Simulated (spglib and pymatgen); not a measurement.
Space group C2/m (No. 12); a = 7.560 Å, b = 12.539 Å, c = 7.470 Å, α = γ = 90.00°, β = 95.16°

| atom | site | symmetry | x | y | z |
|---|---|---|---|---|---|
| Cs | 4i | m | 0.3559 | 0.0000 | 0.1884 |
| Cs | 4h | 2 | 0.5000 | 0.2583 | 0.5000 |
| Cs | 4g | 2 | 0.0000 | 0.2132 | 0.0000 |
| Fe | 4i | m | 0.1965 | 0.0000 | 0.6853 |
| O | 2c | 2/m | 0.5000 | 0.5000 | 0.5000 |
| O | 8j | 1 | 0.2014 | 0.3693 | 0.2250 |

**Question.** Generate every atomic position in the conventional cell.

**Answer.** 26 atoms, in fractional coordinates:

```json
[
 {"atom": "Cs", "x": "0.1441", "y": "0.5000", "z": "0.8116"},
 {"atom": "Cs", "x": "0.3559", "y": "0.0000", "z": "0.1884"},
 {"atom": "Cs", "x": "0.6441", "y": "0.0000", "z": "0.8116"},
 {"atom": "Cs", "x": "0.8559", "y": "0.5000", "z": "0.1884"},
 {"atom": "Cs", "x": "0.0000", "y": "0.2417", "z": "0.5000"},
 {"atom": "Cs", "x": "0.0000", "y": "0.7583", "z": "0.5000"},
 {"atom": "Cs", "x": "0.5000", "y": "0.2583", "z": "0.5000"},
 {"atom": "Cs", "x": "0.5000", "y": "0.7417", "z": "0.5000"},
 {"atom": "Cs", "x": "0.0000", "y": "0.2132", "z": "0.0000"},
 {"atom": "Cs", "x": "0.0000", "y": "0.7868", "z": "0.0000"},
 {"atom": "Cs", "x": "0.5000", "y": "0.2868", "z": "0.0000"},
 {"atom": "Cs", "x": "0.5000", "y": "0.7132", "z": "0.0000"},
 {"atom": "Fe", "x": "0.1965", "y": "0.0000", "z": "0.6853"},
 {"atom": "Fe", "x": "0.3035", "y": "0.5000", "z": "0.3147"},
 {"atom": "Fe", "x": "0.6965", "y": "0.5000", "z": "0.6853"},
 {"atom": "Fe", "x": "0.8035", "y": "0.0000", "z": "0.3147"},
 {"atom": "O", "x": "0.0000", "y": "0.0000", "z": "0.5000"},
 {"atom": "O", "x": "0.5000", "y": "0.5000", "z": "0.5000"},
 {"atom": "O", "x": "0.2014", "y": "0.3693", "z": "0.2250"},
 {"atom": "O", "x": "0.2014", "y": "0.6307", "z": "0.2250"},
 {"atom": "O", "x": "0.2986", "y": "0.1307", "z": "0.7750"},
 {"atom": "O", "x": "0.2986", "y": "0.8693", "z": "0.7750"},
 {"atom": "O", "x": "0.7014", "y": "0.1307", "z": "0.2250"},
 {"atom": "O", "x": "0.7014", "y": "0.8693", "z": "0.2250"},
 {"atom": "O", "x": "0.7986", "y": "0.3693", "z": "0.7750"},
 {"atom": "O", "x": "0.7986", "y": "0.6307", "z": "0.7750"}
]
```

Structure: Materials Project mp-505147, relaxed with DFT. Analysis: spglib and pymatgen, 0.01 Å.
